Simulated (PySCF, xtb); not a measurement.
C4H7FO, SMILES O[C@H]1C[C@@H](F)C1.

GFN2-xTB (xtb) at its own geometry gives an orbital gap of 11.56 eV and a dipole moment of 3.18 D.

Geometry: PBE0-D3(BJ)/def2-SVP. The structure was generated by enumeration; whether it is a known compound was not checked. One conformer was computed; it need not be the lowest.

Problem. What does PySCF with HF/def2-TZVP give? (An estimate is asked for; the answer gives what the named calculation found.)

Solution. gap 15.24 eV (levels -11.75 and 3.50 eV), dipole 2.90 D.
